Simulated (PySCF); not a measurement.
FSi, SMILES F[Si] (connectivity only; charge and spin as stated), neutral, multiplicity 2. Geometry: PBE-D3(BJ)/def2-TZVPD.

Method: PySCF with PBE-D3(BJ)/def2-TZVPD.

Harmonic wavenumbers (cm⁻¹): 800. Rotational constants (GHz): 16.70 (linear); symmetry number 1.

Question: Work out the zero-point energy and the ideal-gas rigid-rotor harmonic-oscillator thermochemistry at 298.15 K and 1 atm.

Answer: ZPE = ½ Σ hcν = ½ × 800 cm⁻¹ = 4.79 kJ/mol. H − E(el) = 13.67 kJ/mol. Entropy in J/(mol K): translation 156.79, rotation 57.53, vibration 0.87, spin 5.76, total 220.94. G − E(el) = -52.21 kJ/mol. Cp = 31.82 J/(mol K).
